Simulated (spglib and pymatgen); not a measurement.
## Ti2CuS4 in Fd-3m

Space group Fd-3m, origin choice 1 (No. 227); a = b = c = 9.977 Å, α = β = γ = 90.00°

```tsv
atom	site	symmetry	x	y	z
Ti	16d	.-3m	0.6250	0.6250	0.6250
Cu	8a	-43m	0.0000	0.0000	0.0000
S	32e	.3m	0.3796	0.3796	0.3796
```

**Question.** Do the factor-group analysis of the Γ-point phonons.

**Answer.** Point group m-3m, 14 atoms in the primitive cell, 42 modes. Γ = A1g + Eg + T1g + 3T2g + 2A2u + 2Eu + 5T1u + 2T2u. Acoustic: T1u. IR active: 4T1u. Raman active: A1g + Eg + 3T2g. Silent: T1g + 2A2u + 2Eu + 2T2u. (Labels as in phonopy's character tables, standard setting.)

Coordinates from mp-3951 of the Materials Project (computed, not measured). Analysis: spglib and pymatgen, 0.01 Å.
